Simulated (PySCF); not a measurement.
Gas-phase reaction: GaF + 2 ClF = GaF₃ + Cl₂

Method: PySCF energies plus ideal-gas RRHO corrections (1 bar). † marks an energy on the PBE0/def2-TZVP geometry and frequencies; other levels use their own. MP2 and CCSD(T) freeze the core. 6-31G* has spherical d functions here. All species are closed-shell singlets. B3LYP is the form with VWN-RPA correlation. Ga: all electrons, no relativistic terms. MP2 isn't extrapolated to the basis-set limit; its ΔH°(298 K) is -613.3 kJ in def2-SVP and -601.5 kJ in def2-TZVPP. CCSD(T) isn't extrapolated to the basis-set limit; its ΔH°(298 K) is -570.5 kJ in def2-SVP and -561.7 kJ in def2-TZVPP. The harmonic model lacks anharmonicity and excited electronic states, which grow with temperature; levels with a mode under 35 cm⁻¹ are left out.

ΔH° and ΔS° at 298 K: B3LYP/6-31G* -494 kJ, -148 J/K; B3LYP/def2-TZVP† -502 kJ, -148 J/K; CCSD(T)/def2-SVP† -571 kJ, -148 J/K; HF/6-31G* -555 kJ, -150 J/K; HF/def2-TZVP† -576 kJ, -148 J/K; MP2/def2-TZVPP† -602 kJ, -148 J/K.

Problem. With the heat capacities included, give log10 K (1 bar) at 800, 1400, 1600, 2000, 2500 K from B3LYP/6-31G*, B3LYP/def2-TZVP†, CCSD(T)/def2-SVP†, HF/6-31G*, HF/def2-TZVP†, MP2/def2-TZVPP†.

Solution. 
```
T (K)  B3LYP/6-31G*  B3LYP/def2-TZVP†  CCSD(T)/def2-SVP†  HF/6-31G*  HF/def2-TZVP†  MP2/def2-TZVPP†
-----  ------------  ----------------  -----------------  ---------  -------------  ---------------
800            24.7              25.1               29.6       28.5           30.0             31.7
1400           11.0              11.3               13.8       13.1           14.0             15.0
1600            8.7               9.0               11.2       10.6           11.4             12.2
2000            5.6               5.8                7.5        7.0            7.7              8.4
2500            3.1               3.2                4.6        4.2            4.8              5.3
```
